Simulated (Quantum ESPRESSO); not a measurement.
```xyz
8
Lattice="3.7175 2.1463 2.4759 -3.7175 2.1463 2.4759 0.0000 -4.2926 2.4759" Properties=species:S:1:pos:R:3 pbc="T T T"
Rb     0.0000     0.0000     3.7138
As     0.0000     0.0000     0.0000
F     -2.3591    -1.7380     3.9343
F      2.3591     1.7380     3.4934
F      2.6847    -1.1740     3.9343
F     -2.6847     1.1740     3.4934
F     -0.3256     2.9120     3.9343
F      0.3256    -2.9120     3.4934
```
The cell comes from the Materials Project (a computed structure). It is RbAsF6 in R-3; whether this form has been observed was not checked. Stability against distortions was not tested. Forces on the atoms reach 0.40 eV/Å at this level.

A lattice sum over point charges, one formal value an element (Rb +1, As +5, F -1), with no Sternheimer factor, costs far less than a self-consistent run. Taken along the main axis of each site's self-consistent tensor, it gives:

| site | V along that axis, point charges (a.u.) |
|---|---|
| Rb (atom 1) | 0.017 |
| As (atom 2) | 0.003 |
| F (atoms 3, 4, 5, 6, 7, 8) | 0.254 |

How do the values of a PBE PAW density (pw.x of a modified build of Quantum ESPRESSO, JTH datasets) with the all-electron reconstruction of Petrilli and co-workers compare?


```json
[
 {"site": "Rb", "Vzz, PAW (a.u.)": "0.105", "PAW over point charges": "6.2"},
 {"site": "As", "Vzz, PAW (a.u.)": "-0.038", "PAW over point charges": "-13"},
 {"site": "F", "Vzz, PAW (a.u.)": "2.042", "PAW over point charges": "8.1"}
]
```
Along that axis the sign differs on As.  Cores are frozen. Against all-electron runs on small test molecules, this scheme's |Vzz| missed by −8 % on As, −6 to +4 % (−29 % in KF) on F. Rb had no test against all-electron runs.
